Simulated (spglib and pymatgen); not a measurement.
# Tm$_{2}$MgNi$_{2}$ in P4/mbm

```cif
data_Mg2Ni4Tm4
_chemical_formula_sum 'Tm4 Mg2 Ni4'
_space_group_name_H-M_alt 'P4/mbm'
_space_group_IT_number 127
_space_group_name_Hall '-P 4 2ab'
_cell_length_a 7.22861
_cell_length_b 7.22861
_cell_length_c 3.65260
_cell_angle_alpha 90.000
_cell_angle_beta 90.000
_cell_angle_gamma 90.000
loop_
_atom_site_label
_atom_site_type_symbol
_atom_site_symmetry_multiplicity
_atom_site_Wyckoff_symbol
_atom_site_fract_x
_atom_site_fract_y
_atom_site_fract_z
_atom_site_occupancy
Tm1 Tm 4 h 0.17016 0.32984 0.50000 1
Mg1 Mg 2 a 0.00000 0.00000 0.00000 1
Ni1 Ni 4 g 0.37835 0.12165 0.00000 1
```

Task: Decompose the zone-centre vibrations into irreducible representations and say which are IR or Raman active.

Result: Point group 4/mmm, 10 atoms in the primitive cell, 30 modes. Γ = 2A1g + 2A2g + 2B1g + 2B2g + 2Eg + A1u + 3A2u + 2B1u + 6Eu. Acoustic: A2u + Eu. IR active: 2A2u + 5Eu. Raman active: 2A1g + 2B1g + 2B2g + 2Eg. Silent: 2A2g + A1u + 2B1u. (Labels as in phonopy's character tables, standard setting.)

Coordinates from mp-1206769 of the Materials Project (computed, not measured). (spglib and pymatgen; tolerance 0.01 Å.)
